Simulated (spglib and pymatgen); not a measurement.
```yaml
crystal:
  lattice:
    - [0.00000, 4.70355, 4.70355]
    - [4.70355, 0.00000, 4.70355]
    - [4.70355, 4.70355, 0.00000]
  atoms:
    - { symbol: K, position: [0.50000, 0.50000, 0.50000] }
    - { symbol: Cs, position: [0.75000, 0.75000, 0.75000] }
    - { symbol: Cs, position: [0.25000, 0.25000, 0.25000] }
    - { symbol: Ag, position: [0.00000, 0.00000, 0.00000] }
    - { symbol: F, position: [0.77398, 0.22602, 0.77398] }
    - { symbol: F, position: [0.22602, 0.77398, 0.22602] }
    - { symbol: F, position: [0.77398, 0.22602, 0.22602] }
    - { symbol: F, position: [0.22602, 0.77398, 0.77398] }
    - { symbol: F, position: [0.77398, 0.77398, 0.22602] }
    - { symbol: F, position: [0.22602, 0.22602, 0.77398] }
```

Give the reciprocal lattice vectors (with 2π) and the volume of the Brillouin zone.

rows in 1/Å:
```
-0.6679   0.6679   0.6679
 0.6679  -0.6679   0.6679
 0.6679   0.6679  -0.6679
```

Zone volume 1.192 Å⁻³.

How many irreducible k-points remain of a Γ-centred 8×8×8 mesh, with time reversal?

29 of 512.

Coordinates from mp-13687 of the Materials Project (computed, not measured). Worked out with spglib and pymatgen to 0.01 Å.
